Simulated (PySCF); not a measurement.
Gas-phase reaction: C4H10 (isobutane) ⇌ 2 CH3 + C2H4

Method: PySCF energies (xtb for GFN2) plus ideal-gas RRHO corrections (1 bar). The comparison is the NASA 1993 polynomial table, which mixes measured and estimated data. † marks an energy on the PBE0/def2-TZVP geometry and frequencies; other levels use their own. MP2 freezes the core. Open shells (unrestricted): CH3 (multiplicity 2); the rest are closed-shell singlets. GFN2 has no spin-polarisation term. MP2 isn't extrapolated to the basis-set limit; its ΔH°(298 K) is 508.6 kJ in def2-SVP and 499.7 kJ in def2-TZVPP. The harmonic model lacks anharmonicity and excited electronic states, which grow with temperature; levels with a mode under 35 cm⁻¹ are left out. Internal rotation in C4H10 (isobutane) is treated as a harmonic vibration of one conformer, which makes the entropy rough.

| level | ΔH°(298 K), kJ | minus table | ΔG°(1000 K), kJ |
|---|---|---|---|
| table | 481.3 | - | 166.0 |
| GFN2-xTB | 665.6 | 184.3 | 345.1 |
| HF/def2-TZVP† | 316.6 | -164.7 | -3.8 |
| M06-2X/def2-TZVP† | 486.4 | 5.1 | 166.0 |
| MP2/def2-SVP† | 508.6 | 27.3 | 188.1 |
| PBE/def2-SVP | 505.7 | 24.4 | 183.3 |
| PBE0/def2-TZVP | 478.6 | -2.7 | 158.1 |
| r2SCAN/def2-TZVP† | 449.6 | -31.7 | 129.2 |
| LDA/def2-TZVP† | 602.6 | 121.3 | 282.2 |
| ωB97X-V/def2-TZVP† | 497.8 | 16.5 | 177.4 |
